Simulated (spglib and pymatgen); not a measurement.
Space group I4 (No. 79); a = 6.526 Å, b = 6.526 Å, c = 3.945 Å, α = 90.00°, β = 90.00°, γ = 90.00°

```json
[
 {"atom": "W", "site": "2a", "symmetry": "4..", "x": "0.0000", "y": "0.0000", "z": "0.0014"},
 {"atom": "O", "site": "2a", "symmetry": "4..", "x": "0.0000", "y": "0.0000", "z": "0.4407"},
 {"atom": "F", "site": "8c", "symmetry": "1", "x": "0.4153", "y": "0.2320", "z": "0.4243"}
]
```

Can this crystal be polar, piezoelectric or chiral, and how many independent tensor components has it?


| Item | Result |
|---|---|
| Point group | 4 |
| Centre of inversion | no |
| Chiral (Sohncke) group | yes |
| Spontaneous polarisation | allowed, components z |
| Dielectric tensor | 2 independent; non-zero ε11, ε22, ε33 |
| Piezoelectric tensor | 4 independent; non-zero d14, d15, d24, d25, d31, d32, d33 |
| Elastic tensor | 7 independent; non-zero C11, C12, C13, C16, C22, C23, C26, C33, C44, C55, C66 |

(Cartesian frame: a along x, b in the xy plane; Voigt indices.)

Coordinates from mp-752955 of the Materials Project (computed, not measured). Analysis: spglib and pymatgen, 0.01 Å.
